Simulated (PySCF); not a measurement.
Gas-phase reaction: 2 InH2Cl + Cl2 ⇌ 2 InCl2 + 4 H

Computed with PySCF and rigid-rotor harmonic-oscillator thermochemistry at 1 bar. † marks an energy on the PBE0/def2-TZVP geometry and frequencies; other levels use their own. MP2 and CCSD(T) freeze the core. Open shells (unrestricted): InCl2 (multiplicity 2), H (multiplicity 2); the rest are closed-shell singlets. B3LYP is the form with VWN-RPA correlation. In: scalar-relativistic def2 core potential, no spin-orbit coupling. InH2Cl, InCl2: computed as isolated molecules; such fragments, hydroxides, amides, oligomers or adducts are transient or little studied in the gas. MP2 isn't extrapolated to the basis-set limit; its ΔH°(298 K) is 488.2 kJ in def2-SVP and 554.8 kJ in def2-TZVPP. CCSD(T) isn't extrapolated to the basis-set limit; its ΔH°(298 K) is 555.0 kJ in def2-SVP and 617.0 kJ in def2-TZVPP. The harmonic model lacks anharmonicity and excited electronic states, which grow with temperature; levels with a mode under 35 cm⁻¹ are left out. Soft modes under 120 cm⁻¹ make the harmonic entropy rough for InCl2.

| level | ΔE electronic, kJ | ΔH°(298 K), kJ | ΔS°(298 K), J/K | ΔG°(1400 K), kJ |
|---|---|---|---|---|
| B3LYP/def2-TZVP† | 649 | 605 | 312 | 135 |
| CCSD(T)/def2-SVP† | 599 | 555 | 312 | 85 |
| M06-2X/def2-TZVP† | 603 | 559 | 312 | 89 |
| MP2/def2-SVP† | 532 | 488 | 312 | 18 |
| MP2/def2-TZVPP† | 598 | 555 | 312 | 85 |
| PBE/def2-SVP | 583 | 543 | 313 | 72 |
| PBE0/def2-QZVP† | 624 | 580 | 312 | 110 |
| PBE0/def2-TZVP | 619 | 575 | 312 | 105 |
| r2SCAN/def2-TZVP† | 621 | 578 | 312 | 108 |
| LDA/def2-TZVP† | 746 | 702 | 312 | 232 |
| ωB97X-V/def2-TZVP† | 671 | 628 | 312 | 157 |
ΔH° is lowest at MP2/def2-SVP† and highest at LDA/def2-TZVP†. No reference value is set beside these.
